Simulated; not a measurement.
Mean bond length (Å) of eight compounds of closed-shell metals: PBE-D3(BJ) beside PBE0-D3(BJ), computed with an electronic-structure code for isolated molecules in the bases named; differences from unrounded values. The eight are the first of their class met in an unordered collection, after screening for sound electronic states; none was chosen by its value. Each level has its own optimised geometry.

| molecule | basis | PBE0-D3(BJ) | PBE-D3(BJ) | difference |
|---|---|---|---|---|
| Al(H)(Br)(OMe) (CH4AlBrO), SMILES C[O][AlH][Br] | def2-SVP | 1.459 | 1.471 | 0.012 |
| C3H9AlO, SMILES C[CH](C)[AlH][OH] | def2-SVP | 1.309 | (withheld) | (withheld) |
| Al(F)(Cl)(vinyl) (C₂H₃AlClF), SMILES C=[CH][Al]([F])[Cl] | def2-SVP | 1.472 | 1.483 | 0.011 |
| Ga(SH)3 (GaH3S3), SMILES [Ga]([SH])([SH])[SH] | def2-SVP | 1.776 | (withheld) | (withheld) |
| Al(Br)(Me)2 (C2H6AlBr), SMILES [Br][Al]([CH3])[CH3] | def2-SVP | 1.421 | 1.430 | 0.009 |
| CH6AlAsO, SMILES [CH3][Al]([OH])[AsH2] | def2-SVP | 1.490 | 1.503 | 0.013 |
| Ga(Cl)2(NH2) (Cl2GaH2N), SMILES [NH2][Ga]([Cl])[Cl] | def2-SVP | 1.616 | 1.628 | 0.013 |
| CH5AlOSe, SMILES [CH3][Al]([OH])[SeH] | def2-SVP | 1.463 | (withheld) | (withheld) |

Q: What belongs in the gaps? (An estimate is asked for; the answer gives what the named calculation found.)

A: 
- C3H9AlO, SMILES C[CH](C)[AlH][OH], PBE-D3(BJ): 1.319
- C3H9AlO, SMILES C[CH](C)[AlH][OH], difference: 0.010
- Ga(SH)3 (GaH3S3), SMILES [Ga]([SH])([SH])[SH], PBE-D3(BJ): 1.791
- Ga(SH)3 (GaH3S3), SMILES [Ga]([SH])([SH])[SH], difference: 0.016
- CH5AlOSe, SMILES [CH3][Al]([OH])[SeH], PBE-D3(BJ): 1.475
- CH5AlOSe, SMILES [CH3][Al]([OH])[SeH], difference: 0.012

PBE-D3(BJ) lies below PBE0-D3(BJ) in 0 and above it in 8 of the eight; the mean signed difference is 0.012 and the largest 0.016 Å.
